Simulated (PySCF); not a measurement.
Gas-phase reaction: HPO3 + 2 N → HPO2 + N2O

Energies from PySCF, thermal terms from the rigid-rotor harmonic-oscillator model, ideal gas at 1 bar. † marks an energy on the PBE0/def2-TZVP geometry and frequencies; other levels use their own. CCSD(T) freezes the core. 6-31G* has spherical d functions here. Open shells (unrestricted): N (multiplicity 4); the rest are closed-shell singlets. B3LYP is the form with VWN-RPA correlation. HPO3, HPO2: computed as isolated molecules; such fragments, hydroxides, amides, oligomers or adducts are transient or little studied in the gas. CCSD(T) isn't extrapolated to the basis-set limit; its ΔH°(298 K) is -597.7 kJ in def2-SVP and -573.5 kJ in def2-TZVPP. The harmonic model lacks anharmonicity and excited electronic states, which grow with temperature; levels with a mode under 35 cm⁻¹ are left out. Internal rotation in HPO3, HPO2 is treated as a harmonic vibration of one conformer, which makes the entropy rough.

ΔH° and ΔS° at 298 K: B3LYP/def2-TZVP† -663 kJ, -105 J/K; CCSD(T)/def2-TZVPP† -573 kJ, -105 J/K; HF/6-31G* -86 kJ, -105 J/K; HF/def2-TZVP† -74 kJ, -105 J/K.

Problem. With the heat capacities included, give log10 K (1 bar) at 600, 1200, 1400, 2000, 2500 K from B3LYP/def2-TZVP†, CCSD(T)/def2-TZVPP†, HF/6-31G*, HF/def2-TZVP†.

Solution. 
```csv
T (K),B3LYP/def2-TZVP†,CCSD(T)/def2-TZVPP†,HF/6-31G*,HF/def2-TZVP†
600,52.1,44.3,1.9,0.8
1200,22.9,19.0,-2.2,-2.7
1400,18.8,15.4,-2.8,-3.3
2000,11.2,8.8,-3.9,-4.2
2500,7.6,5.7,-4.4,-4.7
```
